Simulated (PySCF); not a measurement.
Ligand exchange on a metal centre used in film growth or etching (Mo Cl-CH3). All species are isolated molecules in the gas phase. One relaxed conformer stands for each flexible species; it need not be the lowest.

The HOMO from two functionals at the same geometries (PBE-D3(BJ)/def2-SVP), both in PySCF: PBE-D3(BJ)/def2-TZVP and TPSSh-D3(BJ)/def2-TZVP. 

| species | PBE-D3(BJ)/def2-TZVP (eV) | TPSSh-D3(BJ)/def2-TZVP (eV) |
|---|---|---|
| 0 of 6 Cl replaced by CH3 | -7.84 | -8.49 |
| 1 of 6 Cl replaced by CH3 ([Mo(Cl)5(CH3)]) | -6.80 | -7.46 |
| 2 of 6 Cl replaced by CH3 | -7.12 | -7.70 |
| 3 of 6 Cl replaced by CH3 ([Mo(Cl)3(CH3)3]) | -6.71 | -7.27 |
| 4 of 6 Cl replaced by CH3 ([Mo(Cl)2(CH3)4]) | -6.22 | -6.74 |
| 5 of 6 Cl replaced by CH3 ([Mo(Cl)(CH3)5]) | -6.36 | -6.89 |
| 6 of 6 Cl replaced by CH3 ([Mo(CH3)6]) | -5.86 | -6.36 |

Over these rows, drawn at random from the members with no instability flagged (it was tested for open shells, ions and some series alone), PBE minus TPSSh-D3(BJ): mean +0.57 eV, from +0.50 eV to +0.65 eV.
